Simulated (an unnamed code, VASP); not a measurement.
# InSb in two plane-wave programs

Aim: how closely do two programs agree when they are given the same cell, functional and k mesh?

Calculated with the unnamed code; plane waves, with VASP 6.6.1 beside it; zone-centre phonons at PBEsol.

### Step 1. The structure

It takes space group F-43m (No. 216, cubic). Conventional cell: a = 6.585 Å, b = 6.585 Å, c = 6.585 Å, α = 90.00°, β = 90.00°, γ = 90.00°. Sb has 4 In at 2.85 Å nearest. Nearest to In lie 4 Sb at 2.85 Å. Farther neighbours are not listed.

As a file:

```cif
data_structure
_symmetry_space_group_name_H-M 'F-43m'
_symmetry_Int_Tables_number 216
_cell_length_a 6.5849
_cell_length_b 6.5849
_cell_length_c 6.5849
_cell_angle_alpha 90.000
_cell_angle_beta 90.000
_cell_angle_gamma 90.000
_cell_volume 285.52
loop_
_atom_site_label
_atom_site_type_symbol
_atom_site_symmetry_multiplicity
_atom_site_Wyckoff_symbol
_atom_site_fract_x
_atom_site_fract_y
_atom_site_fract_z
_atom_site_occupancy
Sb1 Sb 4 c 0.25000 0.25000 0.25000 1
In1 In 4 a 0.00000 0.00000 0.00000 1
```

### Step 2. The unnamed code: zone-centre phonons, PBEsol

The unnamed code runs on its default PAW (the set named soft_2) files.

Second derivatives magnify differences that forces hide, and they need a tight electronic threshold.

input.yaml

```yaml
crystal:
  lattice:
    - [0.0, 3.2924313274, 3.2924313274]
    - [3.2924313274, 0.0, 3.2924313274]
    - [3.2924313274, 3.2924313274, 0.0]
  atoms:
    - { symbol: Sb, position: [0.75, 0.75, 0.75] }
    - { symbol: In, position: [0.0, 0.0, 0.0] }
hamiltonian:
  xc: pbesol
  pseudopotentials: { kind: paw }
kpoints:
  mp_grid: { grid: [12, 12, 12] }
scf:
  occupations: { method: gaussian, width: 0.05 }
phonons:
  method: dfpt
  qpoints: [[0, 0, 0]]
```

Run with:

```sh
$ dft run input.yaml --threads 4 --pin off --max-ram 9216MiB --backend cpu --events-out ev --progress --plain --runs-dir out
```

Numbers of over 12 decimals in the logs are rounded to 6 here.

What it wrote:

```text
zone centre: on kpoints.mp_grid the ground state, and the responses unless they are solved on pairs of k-points, stand on 163 of the mesh's 1728 k-points, reduced under 8 symmetry operations, with k and −k counted as one. Each operation leaves every solved displacement unchanged or reverses it
Engine: dft, aarch64-unknown-linux-gnu
Pseudopotentials: kind: paw
Pseudopotential: Sb, paw, valence charge 15, recommended cutoff 420 eV (normal), Sb.paw
Pseudopotential: In, paw, valence charge 13, recommended cutoff 420 eV (normal), In.paw
Functional definition: PBEsol
  exchange = pbesol_x
  correlation = pbesol_c
Crystal: 2 atoms, lattice volume = 71.381 Å³
Basis set: ecut = 420 eV, 1411 PW (Γ), exchange–correlation on 64×64×64 points (8 copies of the dense FFT grid, shifted against one another)
Bands: 18, of which v1, the nominal top of the filled ones, is band 14 counted from 1 (13 counted from 0)
Symmetry: 24 space group operations
k-points: 163 of 1728 (irreducible under 8 space group operations, time reversal used)
Non-local potential: Sb, projectors of the file, l = 0: 2, l = 1: 2, l = 2: 2, l = 3: 2
Non-local potential: In, projectors of the file, l = 0: 2, l = 1: 2, l = 2: 2, l = 3: 2
PAW form: soft (Blöchl's): semilocal exchange-correlation on the pseudo side does not see the compensation charge
PAW frozen core: Sb, regenerated for the run's functional, and the local potential with it (the file was generated under x = pbe(κ = 0.804, μ = 0.219515), c = pbe(β = 0.066725))
PAW frozen core: In, regenerated for the run's functional, and the local potential with it (the file was generated under x = pbe(κ = 0.804, μ = 0.219515), c = pbe(β = 0.066725))
PAW one-centre angular grid: Sb, 590 points (default); XC on 64 Gauss nodes
PAW one-centre angular grid: In, 590 points (default); XC on 64 Gauss nodes
Initial density: superposition of atomic densities (neutral atoms: chi_scale 0, normalization atom), corrected by the library's trained network
Initial wavefunctions: pseudopotential atomic-orbital guess
Functional: x = pbesol(κ = 0.804, μ = 0.123457), c = pbesol(β = 0.046)
SCF iter   1: F=—  HF=-11933.647205 eV  |F-HF|=—  |Δ(HF+E_count)|=         —  Δρ=3.42e-3  dr2=1.30e-2  ethr=1.77e-3  ⟨swp⟩=6.1  Hψ=15362  notcnv=0
preconditioner: auto → none  [insulator: Δε(μ)=0.367 eV  Ē_g=13.746 eV  σ=0.050 eV  W_gap=0.67  n_scr=14 (ndim 8)  ℏωp=18.6 eV  f_vac=0.122  D(μ)=0.04/eV (n_scr^D=0)  ε∞_Penn≈2.8]
SCF iter   2: F=—  HF=-11933.641360 eV  |F-HF|=—  |Δ(HF+E_count)|=   5.84e-3  Δρ=1.17e-3  dr2=8.49e-4  ethr=4.63e-5  ⟨swp⟩=2.8  Hψ=6965  notcnv=0
SCF iter   3: F=—  HF=-11933.641563 eV  |F-HF|=—  |Δ(HF+E_count)|=   2.03e-4  Δρ=4.23e-4  dr2=1.37e-4  ethr=3.03e-6  ⟨swp⟩=2.0  Hψ=4402  notcnv=0
SCF iter   4: F=—  HF=-11933.641610 eV  |F-HF|=—  |Δ(HF+E_count)|=   4.73e-5  Δρ=1.69e-4  dr2=1.55e-5  ethr=4.89e-7  ⟨swp⟩=2.0  Hψ=4402  notcnv=0
SCF iter   5: F=—  HF=-11933.641634 eV  |F-HF|=—  |Δ(HF+E_count)|=   2.43e-5  Δρ=1.76e-5  dr2=1.48e-7  ethr=5.53e-8  ⟨swp⟩=2.0  Hψ=3587  notcnv=0
SCF iter   6: F=—  HF=-11933.641633 eV  |F-HF|=—  |Δ(HF+E_count)|=   1.07e-6  Δρ=5.09e-6  dr2=1.26e-8  ethr=5.27e-10  ⟨swp⟩=2.0  Hψ=5216  notcnv=0
SCF iter   7: F=—  HF=-11933.641633 eV  |F-HF|=—  |Δ(HF+E_count)|=   1.67e-9  Δρ=9.79e-7  dr2=4.36e-10  ethr=4.51e-11  ⟨swp⟩=2.4  Hψ=5206  notcnv=0
SCF iter   8: F=—  HF=-11933.641633 eV  |F-HF|=—  |Δ(HF+E_count)|=  6.22e-10  Δρ=1.60e-7  dr2=1.06e-11  ethr=1.56e-12  ⟨swp⟩=2.0  Hψ=4402  notcnv=0
SCF iter   9: F=-11933.641633 eV  HF=-11933.641633 eV  |F-HF|=3.64e-12  |Δ(HF+E_count)|=  3.64e-12  Δρ=7.87e-9  dr2=3.94e-14  ethr=1.00e-12  ⟨swp⟩=5.9  Hψ=12257  notcnv=0
SCF 1 converged in 9 iterations: F = -11933.641633 eV  dr2 = 3.94e-14
  greatest PAW one-centre occupation: 0.996 electrons in one spin orbital (limit 2), on the Sb atom at site 0 (counted from 0), in its partial waves of l = 2
DFPT response loops at Γ: preconditioner auto → Kerker (q_TF=auto, 2.334 Å⁻¹) (partly filled bands, converged f_vac=0.108); β = 1.00, the filter's whole step (`scf.mixing.beta` (0.50) is not read by the response loops under this deck's `scf.mixing.preconditioner`; to damp them name `kerker` or `kerker_dos`, under which they read `scf.mixing.beta`, and type it under 1.00, their step now; both keys bind the ground state too); Broyden in place of MSR1
SCF converged after 9 iterations
Free energy (F): -11933.641633 eV
Harris-Foulkes:  -11933.641633 eV  (|F-HF|=3.64e-12)
Internal energy: -11933.641586 eV  (E = F + TS)
E sigma→0 (E₀):  -11933.641609 eV
Entropy (-TS):   -0.000047 eV (-0.024 meV/atom)
Fermi energy:    6.648408 eV
--- Per-component energies (eV) ---
  E_band       = -277.959678
  E_kinetic    = 450.179780
  E_local      = -3263.901276  (includes V_loc(G=0)·N_el)
  E_nonlocal   = 732.857750
  E_hartree    = 1398.560560
  E_xc         = -350.220555
  E_vxc        = -195.572354  (∫ρ·V_xc dr)
  E_paw        = -8584.583802  (= ΣΔE_a)
  E_vpaw       = -798.644736  (= ΣTr[D̂ρ^β])
  E_aug_tail   = 0.000024  (compensation charges beyond the density's cutoff)
  E_ewald      = -2317.101827
  E_core_change = 0.567760  (= ΣΔE_core)
  E_smearing   = -0.000047  (= −TS)
  E_closure    = -0.000000  (closes the sum)
  Σ components = -11933.641633   (vs F -11933.641633, Δ=0.00e0)
--- Band table (eV; the first three rows and the last of 163) ---
  k-point 0: bands = [... 10 lower, -3.8204, 6.0916, 6.6324, 6.6324, 6.6324, 9.5809, 9.5809, 9.5809]
  k-point 1: bands = [... 10 lower, -3.7613, 5.2535, 6.5405, 6.5405, 7.1905, 9.6796, 9.7115, 9.7115]
  k-point 2: bands = [... 10 lower, -3.5887, 4.1353, 6.3232, 6.3232, 7.4392, 10.0093, 10.0093, 10.2083]
  k-point 162: bands = [... 10 lower, -1.9916, 1.0018, 3.9484, 4.0792, 9.9451, 10.5473, 10.7155, 11.5106]
--- Phonons (Γ-DFPT): 2 representative perturbations + reference, on 163 of 1728 k-points (Σ response iterations 6) ---
  k mesh reduced under 8 symmetry operations, with k and −k counted as one. Each operation leaves every solved displacement unchanged or reverses it
  ASR residual: 1.408e-4 → 0.000e0 eV/Å²; symmetrization residual: 4.052e-5 eV/Å²
  ASR residual per site (eV/Å²): 2.98e-5 1.41e-4
  Γ frequencies (cm⁻¹): 0.00 0.00 0.00 165.71 165.71 165.71
  non-analytic LO–TO correction: not included (Born effective charges unavailable; polar crystals: no LO–TO splitting at Γ)
--- Phonons (arbitrary-q DFPT): 1 explicit q-point ---
  q = [0, 0, 0] (of the zone-centre solve; hermiticity 1.36e-5, symmetrization 4.04e-13): -0.00 0.00 0.00 165.71 165.71 165.71
  sum rule: each row above includes the acoustic sum rule's correction from the zone centre's row sums; it moved no ω² by more than (0.58 cm⁻¹)²
```

The job ended after 19 s (4 threads of Arm Neoverse V1, shared host; peak memory 0.92 GiB; 71 s of CPU time).

### Step 3. VASP: zone-centre phonons, PBEsol

The same cell, functional, mesh and smearing now go to VASP, with its own data sets and cutoff.

Lines of VASP's logs that name or quote its potential files are left out.

INCAR

```
SYSTEM = InSb
PREC = Accurate
ENCUT = 500
EDIFF = 1E-08
NELM = 100
ISMEAR = 0
SIGMA = 0.05
LREAL = .FALSE.
ALGO = Normal
GGA = PS
NBANDS = 15
LORBIT = 11
LWAVE = .FALSE.
LCHARG = .FALSE.
KPAR = 4
IBRION = 8
ISIF = 2
```

POSCAR

```
InSb
1.0
    0.0000000000      3.2924313274      3.2924313274
    3.2924313274      0.0000000000      3.2924313274
    3.2924313274      3.2924313274      0.0000000000
Sb In
1 1
Direct
    0.7500000000      0.7500000000      0.7500000000
    0.0000000000      0.0000000000      0.0000000000
```

KPOINTS

```
Automatic mesh
0
Gamma
12 12 12
0 0 0
```

The projector-augmented-wave data sets are Sb and In_d (PBE family, release 64).

Run with:

```sh
$ mpirun -np 4 vasp_std
```

What it wrote:

```text
[banner, memory and clock lines left out]
running    4 mpi-ranks, on    1 nodes
 distrk:  each k-point on    1 cores,    4 groups
 distr:  one band on    1 cores,    1 groups

 POSCAR found type information on POSCAR SbIn
 POSCAR found :  2 types and       2 ions
|                                                                             |
|               ----> ADVICE to this user running VASP <----                  |
|                                                                             |
|     You enforced a specific xc type in the INCAR file but a different       |
|     [... a line on the potential file left out ...]
|     I HOPE YOU KNOW WHAT YOU ARE DOING!                                     |
|                                                                             |

 LDA part: xc-table for (Slater+PW92), standard interpolation
 POSCAR, INCAR and KPOINTS ok, starting setup
 FFT: planning ... GRIDC
 FFT: planning ... GRID_SOFT
 FFT: planning ... GRID
 WAVECAR not read
 entering main loop
       N       E                     dE             d eps       ncg     rms          rms(c)
DAV:   1     0.109433553063E+03    0.10943E+03   -0.76020E+03  2167   0.113E+03
DAV:   2    -0.548174747282E+00   -0.10998E+03   -0.10657E+03  2377   0.284E+02
DAV:   3    -0.762305467957E+01   -0.70749E+01   -0.70403E+01  2720   0.763E+01
DAV:   4    -0.781755549867E+01   -0.19450E+00   -0.19446E+00  2673   0.147E+01
DAV:   5    -0.782766827276E+01   -0.10113E-01   -0.10113E-01  3283   0.273E+00    0.374E+00
DAV:   6    -0.771297353343E+01    0.11469E+00   -0.18004E-01  3190   0.700E+00    0.212E+00
DAV:   7    -0.769263136117E+01    0.20342E-01   -0.62769E-02  2863   0.265E+00    0.582E-01
DAV:   8    -0.769191581810E+01    0.71554E-03   -0.72004E-03  2929   0.100E+00    0.230E-01
DAV:   9    -0.769232388090E+01   -0.40806E-03   -0.75986E-04  2468   0.255E-01    0.730E-02
DAV:  10    -0.769231367045E+01    0.10210E-04   -0.39615E-05  3122   0.458E-02    0.338E-02
DAV:  11    -0.769233561471E+01   -0.21944E-04   -0.36402E-05  2426   0.497E-02    0.221E-02
DAV:  12    -0.769233617310E+01   -0.55839E-06   -0.11749E-06  2673   0.877E-03    0.629E-03
DAV:  13    -0.769233624455E+01   -0.71451E-07   -0.63507E-07  2531   0.595E-03    0.345E-03
DAV:  14    -0.769233613572E+01    0.10884E-06   -0.52164E-08  2967   0.119E-03    0.956E-04
DAV:  15    -0.769233613599E+01   -0.27671E-09   -0.67641E-09  1948   0.496E-04
   1 F= -.76923361E+01 E0= -.76923125E+01  d E =-.473273E-04
 Linear response reoptimize wavefunctions to high precision
DAV:   1    -0.769233617584E+01   -0.39850E-07   -0.10931E-09  2147   0.298E-04
DAV:   2    -0.769233617589E+01   -0.44793E-10   -0.16255E-10  1577   0.118E-04
 Linear response DOF=           2
 Linear response progress:
  Degree of freedom:   1/  2
       N       E                     dE             d eps       ncg     rms          rms(c)
RMM:   1    -0.284085223941E-01   -0.28409E-01    0.30669E-02 15517   0.137E+00
RMM:   2    -0.266516707794E-01    0.17569E-02   -0.58519E-06 13851   0.494E-01    0.795E-02
RMM:   3    -0.269813925350E-01   -0.32972E-03   -0.92691E-04 15372   0.165E-01    0.367E-02
RMM:   4    -0.270451848961E-01   -0.63792E-04   -0.78961E-05 15824   0.610E-02    0.102E-02
RMM:   5    -0.270689478670E-01   -0.23763E-04   -0.12151E-05 15727   0.248E-02    0.483E-03
RMM:   6    -0.270638140234E-01    0.51338E-05   -0.97663E-07 15575   0.686E-03    0.144E-03
RMM:   7    -0.270615898261E-01    0.22242E-05   -0.62917E-08 16181   0.265E-03    0.593E-04
RMM:   8    -0.270618813594E-01   -0.29153E-06   -0.34557E-08 15977   0.991E-04    0.269E-04
RMM:   9    -0.270622038614E-01   -0.32250E-06   -0.48473E-08 16706   0.396E-04    0.479E-05
RMM:  10    -0.270621961671E-01    0.76943E-08    0.39707E-09 17210   0.153E-04    0.409E-05
 first order change of Fermi-energy   0.24851E-03
 force on displaced ion       1 direction 1 :  -6.007  -0.000  -0.000
 Linear response progress:
  Degree of freedom:   2/  2
       N       E                     dE             d eps       ncg     rms          rms(c)
RMM:   1    -0.235230085945E+00   -0.23523E+00   -0.13340E-01 11301   0.459E+00
RMM:   2    -0.237430182340E+00   -0.22001E-02   -0.10478E-02 14184   0.913E-01    0.673E-02
RMM:   3    -0.237322935052E+00    0.10725E-03   -0.12210E-03 15504   0.287E-01    0.324E-02
RMM:   4    -0.237137711171E+00    0.18522E-03   -0.14340E-04 15886   0.908E-02    0.174E-02
RMM:   5    -0.237063285843E+00    0.74425E-04   -0.19605E-05 16518   0.362E-02    0.571E-03
RMM:   6    -0.237057957549E+00    0.53283E-05   -0.13099E-05 16510   0.116E-02    0.190E-03
RMM:   7    -0.237066045332E+00   -0.80878E-05   -0.94433E-06 16426   0.372E-03    0.593E-04
RMM:   8    -0.237063176170E+00    0.28692E-05   -0.15535E-06 16852   0.156E-03    0.396E-04
RMM:   9    -0.237063302828E+00   -0.12666E-06   -0.37903E-06 17271   0.636E-04    0.177E-04
RMM:  10    -0.237062799281E+00    0.50355E-06   -0.19744E-07 16676   0.287E-04    0.216E-05
RMM:  11    -0.237062947215E+00   -0.14793E-06   -0.12536E-06 18009   0.136E-04    0.350E-05
RMM:  12    -0.237062812843E+00    0.13437E-06    0.14759E-07 17735   0.703E-05    0.206E-05
RMM:  13    -0.237062885132E+00   -0.72288E-07   -0.47781E-07 17472   0.406E-05    0.111E-05
RMM:  14    -0.237062843282E+00    0.41850E-07   -0.81990E-08 16876   0.259E-05    0.244E-06
RMM:  15    -0.237062841127E+00    0.21549E-08   -0.11219E-07 14349   0.182E-05    0.188E-06
RMM:  16    -0.237062826790E+00    0.14337E-07   -0.55829E-09 11889   0.144E-05    0.981E-07
RMM:  17    -0.237062830168E+00   -0.33784E-08   -0.67417E-08 10781   0.123E-05    0.420E-07
 first order change of Fermi-energy  -0.29625E-04
 force on displaced ion       2 direction 1 :  -6.036   0.000   0.000
 Linear response finished
```

OUTCAR, selected parts (step 3):

```text
ion  position               nearest neighbor table
   1  0.750  0.750  0.750-   2 2.85   2 2.85   2 2.85   2 2.85
   2  0.000  0.000  0.000-   1 2.85   1 2.85   1 2.85   1 2.85

  LATTYP: Found a face centered cubic cell.
 ALAT       =     6.5848626548

 Subroutine GETGRP returns: Found 24 space group operations
 (whereof 24 operations were pure point group operations)

The static configuration has the point symmetry T_d .

 Found     72 irreducible k-points:

   k-points           NKPTS =     72   k-points in BZ     NKDIM =     72   number of bands    NBANDS=     15

   dimension x,y,z NGX =    36 NGY =   36 NGZ =   36
   dimension x,y,z NGXF=    72 NGYF=   72 NGZF=   72

   ENCUT  =  500.0 eV  36.75 Ry    6.06 a.u.   8.49  8.49  8.49*2*pi/ulx,y,z

   NELECT =      18.0000    total number of electrons

 k-points in reciprocal lattice and weights: Automatic mesh
   0.00000000  0.00000000  0.00000000       0.001
   0.08333333  0.00000000  0.00000000       0.005
   0.16666667  0.00000000  0.00000000       0.005
   0.25000000  0.00000000  0.00000000       0.005
   0.33333333  0.00000000  0.00000000       0.005
   0.41666667  0.00000000  0.00000000       0.005
   0.50000000  0.00000000  0.00000000       0.002
   0.08333333  0.08333333  0.00000000       0.003
   0.16666667  0.08333333  0.00000000       0.014
[...]
-0.33333333  0.50000000  0.16666667       0.007
  -0.25000000  0.50000000  0.25000000       0.003

 average (electrostatic) potential at core
       1 -87.5436       2 -96.5301

  Total       -0.5255692     -0.5255692     -0.5255692     -0.0000000      0.0000000     -0.0000000
  in kB      -11.7966944    -11.7966944    -11.7966944     -0.0000000      0.0000000     -0.0000000
  external PRESSURE =     -11.7966944 kB  Pullay stress =       0.0000000 kB

  energy-cutoff  :      500.00
  volume of cell :       71.38
      direct lattice vectors                 reciprocal lattice vectors
     0.000000000  3.292431327  3.292431327    -0.151863456  0.151863456  0.151863456
     3.292431327  0.000000000  3.292431327     0.151863456 -0.151863456  0.151863456
     3.292431327  3.292431327  0.000000000     0.151863456  0.151863456 -0.151863456

 POSITION                                       TOTAL-FORCE (eV/Angst)
 -----------------------------------------------------------------------------------
      4.93865      4.93865      4.93865         0.000000     -0.000000      0.000000
      0.00000      0.00000      0.00000        -0.000000      0.000000     -0.000000
 -----------------------------------------------------------------------------------
    total drift:                                0.000000      0.000000      0.000000

 Eigenvectors and eigenvalues of the dynamical matrix
 ----------------------------------------------------

   1 f  =    4.990704 THz    31.357519 2PiTHz  166.471971 cm-1    20.639885 meV
             X         Y         Z           dx          dy          dz
      4.938647  4.938647  4.938647     0.000000    0.695801    0.000000
      0.000000  0.000000  0.000000     0.000000   -0.718235    0.000000

   2 f  =    4.990704 THz    31.357519 2PiTHz  166.471971 cm-1    20.639885 meV
             X         Y         Z           dx          dy          dz
      4.938647  4.938647  4.938647    -0.695801    0.000000    0.000000
      0.000000  0.000000  0.000000     0.718235    0.000000    0.000000

   3 f  =    4.990704 THz    31.357519 2PiTHz  166.471971 cm-1    20.639885 meV
             X         Y         Z           dx          dy          dz
      4.938647  4.938647  4.938647     0.000000    0.000000   -0.695801
      0.000000  0.000000  0.000000     0.000000    0.000000    0.718235

   4 f/i=    0.006064 THz     0.038104 2PiTHz    0.202286 cm-1     0.025080 meV
             X         Y         Z           dx          dy          dz
      4.938647  4.938647  4.938647     0.718235    0.000000    0.000000
      0.000000  0.000000  0.000000     0.695801    0.000000    0.000000

   5 f/i=    0.006064 THz     0.038104 2PiTHz    0.202286 cm-1     0.025080 meV
             X         Y         Z           dx          dy          dz
      4.938647  4.938647  4.938647     0.000000   -0.718235    0.000000
      0.000000  0.000000  0.000000     0.000000   -0.695801    0.000000

   6 f/i=    0.006064 THz     0.038104 2PiTHz    0.202286 cm-1     0.025080 meV
             X         Y         Z           dx          dy          dz
      4.938647  4.938647  4.938647     0.000000    0.000000    0.718235
      0.000000  0.000000  0.000000     0.000000    0.000000    0.695801

 ELASTIC MODULI CONTR FROM IONIC RELAXATION (kBar)
 Direction    XX          YY          ZZ          XY          YZ          ZX
 --------------------------------------------------------------------------------
 XX          -0.0000     -0.0000     -0.0000     -0.0000     -0.0000     -0.0000
 YY          -0.0000     -0.0000     -0.0000     -0.0000     -0.0000      0.0000
 ZZ          -0.0000     -0.0000     -0.0000     -0.0000     -0.0000     -0.0000
 XY          -0.0000     -0.0000     -0.0000   -132.1474     -0.0000      0.0000
 YZ          -0.0000     -0.0000     -0.0000     -0.0000   -132.1474      0.0000
 ZX          -0.0000      0.0000     -0.0000      0.0000      0.0000   -132.1474
 --------------------------------------------------------------------------------
```

### Step 4. Side by side

Known differences besides the PAW data sets themselves: the data sets hold 28 valence electrons in the unnamed code (default PAW (the set named soft_2) files) and 18 in VASP; the cutoff is 420 eV in the unnamed code and 500 eV in VASP; the unnamed code makes its cores anew for this functional, VASP keeps those of its PBE data sets; VASP leaves aspherical gradient terms in its spheres out (LASPH is not set), the unnamed code keeps them. Total energies have different zeros and are not compared.

Both answers:

```
          quantity  unnamed  VASP  difference
mode 4 to 6 (cm⁻¹)   165.7  166.5     -0.46 %
```

### Step 5. What came out

| Property | Result |
| --- | --- |
| difference in mode 4 to 6 (zone-centre phonons, PBEsol) | -0.46 % |

**Reading.** The difference in mode 4 to 6 is -0.46 % (zone-centre phonons, PBEsol), within the 3 % picked in this series as the mark of a large difference. Differences of this kind measure data sets and numerical settings, not the functional's error against experiment.

[Lines on the potential files, build, host, timing and source positions are cut from VASP's logs without a mark.]

[Logs are printed without paths, hosts, clocks, repeated set-up lines and the standing remarks that a program may print on its own settings, such as how far it seeks lower states.]

[Hosts, paths, dates, database ids (printed as entryN), source tags and the programs' standing remarks are cut or masked in the printed files.]
